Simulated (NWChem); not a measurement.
System: C₂H₂O₄ cation, doublet; SMILES of the neutral closed-shell parent C(=O)(C(O)=O)O

```xyz
8

O      1.1190     1.3406    -0.1907
C     -0.0465     0.8119    -0.1905
O     -1.1480     1.2645    -0.1903
C      0.0465    -0.8119    -0.1905
O     -1.1190    -1.3406    -0.1907
O      1.1480    -1.2645    -0.1903
H      1.0957     2.3200    -0.1907
H     -1.0957    -2.3200    -0.1907
```
Atoms are numbered in this order, from 1.

All runs: NWChem. Pople sets run with spherical d functions. Spin-unrestricted. In the optimisation the excess spin sits in a (C2, its own frame). Structure relaxed at the PBE0/def2-SVP, spin-unrestricted level. This spin state was assumed; another may lie lower. No stability test was run on the SCF state. B3LYP is NWChem's, with the RPA form of VWN correlation. Atomic charges in e: unrestrained fits to the electrostatic potential beside Mulliken populations; buried atoms are poorly determined by the fit.

For level UHF/6-31G*:

* **ESP O1**: -0.55
* **Mulliken O1**: -0.62
* **ESP C2**: 0.74
* **Mulliken C2**: 0.82
* **Mulliken O3**: -0.25
* **ESP C4**: 0.74
* **Mulliken C4**: 0.82
* **ESP O5**: -0.55
* **Mulliken O5**: -0.62

Task: How do the values read with level B3LYP/def2-SVP instead?

Result: 
* **ESP O1**: -0.45
* **Mulliken O1**: -0.03
* **ESP C2**: 0.63
* **Mulliken C2**: 0.20
* **Mulliken O3**: 0.06
* **ESP C4**: 0.63
* **Mulliken C4**: 0.20
* **ESP O5**: -0.44
* **Mulliken O5**: -0.03
